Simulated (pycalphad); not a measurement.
CALPHAD calculation (pycalphad, COST 507 light-alloy database (1999)), 1 atm. The data set is of 1999 and partly superseded. Phase fractions are per mole of atoms.

Alloy Ti-8.1Fe (at.%). At 1775 K the liquid holds 8.82 and the bcc solid 3.31 at.% Fe; the final invariant liquid holds 28.8 at.%.

Q: Use the Scheil equation x_L = x₀ f_L^(k−1) with a constant partition coefficient to estimate the liquid left at the invariant point, and compare with a stepwise Scheil-Gulliver run on the full database.

A: k = 0.38, so f_L = (28.8/8.1)^(1/(k − 1)) ≈ 0.13. The stepwise run (steps of 4 K), in which k changes along the path, leaves 0.052 at 1349 K.
